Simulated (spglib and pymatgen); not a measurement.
Simulated powder pattern, Cu Kα, λ = 1.54184 Å (kinematic, ideal powder, no thermal factors, no anomalous dispersion; the 14 strongest lines at most, above 1 %, up to 2θ = 90°):

| 2θ (°) | I/Imax (%) |
|---|---|
| 23.11 | 12 |
| 23.13 | 12 |
| 29.38 | 53 |
| 31.39 | 100 |
| 35.83 | 87 |
| 36.35 | 14 |
| 36.36 | 14 |
| 42.60 | 26 |
| 42.64 | 26 |
| 52.59 | 20 |
| 52.63 | 20 |
| 59.29 | 15 |
| 61.85 | 17 |
| 69.93 | 17 |

**Question.** Which structure gives this pattern?
A) CeHSe, P6₃/mmc (No. 194), a = b = 4.0421 Å, c = 8.0313 Å, α = β = 90.00°, γ = 120.00°
B) SbRhSe, P2₁3 (No. 198), a = b = c = 6.2614 Å, α = β = γ = 90.00°
C) CeSbSe, Pnma (No. 62), a = 18.2409 Å, b = 4.2447 Å, c = 4.2405 Å, α = β = γ = 90.00°
D) Ce2SeF4, R-3m, hexagonal axes (No. 166), a = b = 4.1378 Å, c = 22.9950 Å, α = β = 90.00°, γ = 120.00°

**Answer.** C, CeSbSe, Pnma (No. 62), a = 18.2409 Å, b = 4.2447 Å, c = 4.2405 Å, α = β = γ = 90.00°

Other candidates: Ce2SeF4, DFT-relaxed, Materials Project mp-27617; SbRhSe, DFT-relaxed, Materials Project mp-1102366; CeHSe, DFT-relaxed, Materials Project mp-24011.

Structure: Materials Project mp-1103153, relaxed with DFT. Worked out with spglib and pymatgen to 0.01 Å.
